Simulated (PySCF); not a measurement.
Gas-phase reaction: 6 (CH3)3Si → 3 vinylsilane + c-Si3H6 + 3 C4H10 (isobutane)

Energies from PySCF, thermal terms from the rigid-rotor harmonic-oscillator model, ideal gas at 1 bar. † marks an energy on the PBE0/def2-TZVP geometry and frequencies. MP2 and CCSD(T) freeze the core. Open shells (unrestricted): (CH3)3Si (multiplicity 2); the rest are closed-shell singlets. B3LYP is the form with VWN-RPA correlation. (CH3)3Si, c-Si3H6: computed as isolated molecules; such fragments, hydroxides, amides, oligomers or adducts are transient or little studied in the gas. MP2 isn't extrapolated to the basis-set limit; its ΔH°(298 K) is -80.8 kJ in def2-SVP and 23.6 kJ in def2-TZVPP. CCSD(T) isn't extrapolated to the basis-set limit. The harmonic model lacks anharmonicity and excited electronic states, which grow with temperature; levels with a mode under 35 cm⁻¹ are left out. Internal rotation in (CH3)3Si, vinylsilane, C4H10 (isobutane) is treated as a harmonic vibration of one conformer, which makes the entropy rough.

ΔH° and ΔS° at 298 K: B3LYP/def2-TZVP† -15 kJ, 21 J/K; BLYP/def2-TZVP† -29 kJ, 21 J/K; CCSD(T)/def2-SVP† -158 kJ, 21 J/K; MP2/def2-SVP† -81 kJ, 21 J/K.

**Question.** With the heat capacities included, give log10 K (1 bar) at 500, 600, 800, 1800, 2500 K from B3LYP/def2-TZVP†, BLYP/def2-TZVP†, CCSD(T)/def2-SVP†, MP2/def2-SVP†.

**Answer.** 
```
T (K)  B3LYP/def2-TZVP†  BLYP/def2-TZVP†  CCSD(T)/def2-SVP†  MP2/def2-SVP†
-----  ----------------  ---------------  -----------------  -------------
500                 2.3              3.8               17.2            9.2
600                 1.8              3.1               14.2            7.5
800                 1.1              2.1               10.4            5.4
1800               -0.2              0.2                4.0            1.7
2500               -0.5             -0.2                2.5            0.9
```
